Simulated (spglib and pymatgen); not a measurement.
Ce(FeB)$_{4}$: one structure

```yaml
crystal:
  lattice:
    - [6.95899, 0.00000, 0.00000]
    - [0.00000, 6.95899, 0.00000]
    - [0.00000, 0.00000, 3.78074]
  atoms:
    - { symbol: Ce, position: [0.00000, 0.00000, 0.00000] }
    - { symbol: Ce, position: [0.50000, 0.50000, 0.50000] }
    - { symbol: Fe, position: [0.38515, 0.86983, 0.10318] }
    - { symbol: Fe, position: [0.63017, 0.88515, 0.60318] }
    - { symbol: Fe, position: [0.61485, 0.13017, 0.10318] }
    - { symbol: Fe, position: [0.36983, 0.11485, 0.60318] }
    - { symbol: Fe, position: [0.11485, 0.63017, 0.39682] }
    - { symbol: Fe, position: [0.86983, 0.61485, 0.89682] }
    - { symbol: Fe, position: [0.88515, 0.36983, 0.39682] }
    - { symbol: Fe, position: [0.13017, 0.38515, 0.89682] }
    - { symbol: B, position: [0.79708, 0.33629, 0.89675] }
    - { symbol: B, position: [0.16371, 0.29708, 0.39675] }
    - { symbol: B, position: [0.20292, 0.66371, 0.89675] }
    - { symbol: B, position: [0.83629, 0.70292, 0.39675] }
    - { symbol: B, position: [0.70292, 0.16371, 0.60325] }
    - { symbol: B, position: [0.33629, 0.20292, 0.10325] }
    - { symbol: B, position: [0.29708, 0.83629, 0.60325] }
    - { symbol: B, position: [0.66371, 0.79708, 0.10325] }
```

### Question
Write the same structure as an XYZ file.

### Answer

```xyz
18
Lattice="6.9590 0.0000 0.0000 0.0000 6.9590 0.0000 0.0000 0.0000 3.7807" Properties=species:S:1:pos:R:3 pbc="T T T"
Ce     0.0000     0.0000     0.0000
Ce     3.4795     3.4795     1.8904
Fe     2.6803     6.0531     0.3901
Fe     4.3853     6.1597     2.2805
Fe     4.2787     0.9059     0.3901
Fe     2.5736     0.7992     2.2805
Fe     0.7992     4.3853     1.5003
Fe     6.0531     4.2787     3.3906
Fe     6.1597     2.5736     1.5003
Fe     0.9059     2.6803     3.3906
B      5.5469     2.3402     3.3904
B      1.1393     2.0674     1.5000
B      1.4121     4.6188     3.3904
B      5.8197     4.8916     1.5000
B      4.8916     1.1393     2.2807
B      2.3402     1.4121     0.3904
B      2.0674     5.8197     2.2807
B      4.6188     5.5469     0.3904
```

The structure is the DFT-relaxed one (GGA, GGA+U or r2SCAN) of Materials Project entry mp-1006322. Worked out with spglib and pymatgen to 0.01 Å.
